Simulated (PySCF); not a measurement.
C3H9Al, SMILES C[CH](C)[AlH2]. Coordinates come from a PBE0-D3(BJ)/def2-SVP optimisation.

### Question
Give the equilibrium geometry at PBE0-D3(BJ)/def2-SVP (PySCF confirms it by a frequency run) as bond lengths and angles, and its point group. (The exact figures need the calculation; the answer reports its results.)

### Answer
point group Cs.
Atoms: Al1 H2 H3 C4 C5 C6 H7 H8 H9 H10 H11 H12 H13. Bonds (Å): Al1–H2 1.596, Al1–H3 1.596, Al1–C4 1.975, C4–C5 1.530, C4–C6 1.530, C4–H7 1.113, C5–H8 1.105, C5–H9 1.103, C5–H10 1.102, C6–H11 1.102, C6–H12 1.105, C6–H13 1.103. Bond angles (°): H2–Al1–H3 119.3, H2–Al1–C4 120.3, H3–Al1–C4 120.3, Al1–C4–C5 113.7, Al1–C4–C6 113.7, Al1–C4–H7 102.0, C5–C4–C6 112.0, C5–C4–H7 107.3, C6–C4–H7 107.3, C4–C5–H8 111.6, C4–C5–H9 111.6, C4–C5–H10 112.4, H8–C5–H9 106.6, H8–C5–H10 107.3, H9–C5–H10 107.0, C4–C6–H11 112.4, C4–C6–H12 111.6, C4–C6–H13 111.6, H11–C6–H12 107.3, H11–C6–H13 107.0, H12–C6–H13 106.6.
